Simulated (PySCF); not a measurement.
Gas-phase reaction: 2 SbCl3 = 2 Sb + 3 Cl2

Computed with PySCF and rigid-rotor harmonic-oscillator thermochemistry at 1 bar. † marks an energy on the PBE0/def2-TZVP geometry and frequencies; other levels use their own. Open shells (unrestricted): Sb (multiplicity 4); the rest are closed-shell singlets. Sb: scalar-relativistic def2 core potential, no spin-orbit coupling.

PBE/def2-SVP gives ΔH°(298 K) = 1198 kJ.

What do r2SCAN/def2-TZVP†, PBE0/def2-TZVP, HF/def2-TZVP† give?

r2SCAN/def2-TZVP†: 1204 kJ; PBE0/def2-TZVP: 1163 kJ; HF/def2-TZVP†: 897 kJ. For scale, ΔH°(298 K) is 1198 kJ at this level, 1169 kJ at ωB97M-V/def2-TZVP†, and runs from 897 to 1321 kJ over the 18 levels computed († marks an energy on the PBE0/def2-TZVP geometry).
